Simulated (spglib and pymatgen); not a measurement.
This cell was written in a non-standard basis with a shifted origin.

```xyz
7
Lattice="12.6095 -4.2032 -3.3593 4.2032 4.2032 -3.3593 -4.2032 4.2032 3.3593" Properties=species:S:1:pos:R:3 pbc="T T T"
Al     1.1909     1.0023    -0.7941
Al     9.5973     1.0023    -4.1533
Sr     1.1909     5.2055    -0.7941
Te    11.0308    -0.4312    -2.4737
Te     3.9606     3.7719    -2.4737
Te     8.1637     2.4358    -2.4737
Te     2.6245     2.4358     0.8856
```

### Question
Find the space group, the conventional cell and the occupied Wyckoff positions.

### Answer
Tetragonal, point group 422, Pearson symbol tI14; the primitive cell holds 7 atoms. Sites, in one of the equivalent choices of origin:

Space group I422 (No. 97); a = b = 8.4063 Å, c = 6.7186 Å, α = β = γ = 90.00°

```tsv
atom	site	symmetry	x	y	z
Sr	2a	422	0.0000	0.0000	0.0000
Al	4c	222.	0.0000	0.5000	0.0000
Te	8j	..2	0.3295	0.1705	0.2500
```

Coordinates from mp-37091 of the Materials Project (computed, not measured). By spglib and pymatgen, symprec 0.01 Å.
